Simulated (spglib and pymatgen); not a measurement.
# Nd₂Pt₂O₇ structure problem

A powder of Nd$_{2}$Pt$_{2}$O$_{7}$ is cubic.

Simulated powder pattern, Cu Kα, λ = 1.54184 Å (kinematic, ideal powder, no thermal factors, no anomalous dispersion; the 18 strongest lines at most, above 1 %, up to 2θ = 90°):

| 2θ (°) | I/Imax (%) |
|---|---|
| 14.71 | 3.4 |
| 28.37 | 3.4 |
| 29.66 | 100 |
| 34.39 | 37 |
| 45.16 | 1.0 |
| 49.42 | 45 |
| 58.71 | 44 |
| 61.59 | 11 |
| 69.17 | 1.1 |
| 72.48 | 6.9 |
| 80.22 | 18 |
| 82.75 | 15 |

Task: What lattice and cell parameters give these lines?

Result: With 1/d² = (h² + k² + l²)/a², the values of sin²θ stand in the ratios 3 : 11 : 12 : 16 : 27 : 32 : 44 : 48 : 59 : 64 : 76 : 80. Centring F, a = b = c = 10.432 Å, α = β = γ = 90.00°. Lines: 14.71° (111), 28.37° (311), 29.66° (222), 34.39° (400), 45.16° (333)+(511), 49.42° (440), 58.71° (622), 61.59° (444), 69.17° (731)+(553), 72.48° (800), 80.22° (662), 82.75° (840). The structure behind the pattern has space group Fd-3m, origin choice 1 (No. 227); the lines alone need not fix it.

Coordinates from mp-9765 of the Materials Project (computed, not measured). By spglib and pymatgen, symprec 0.01 Å.
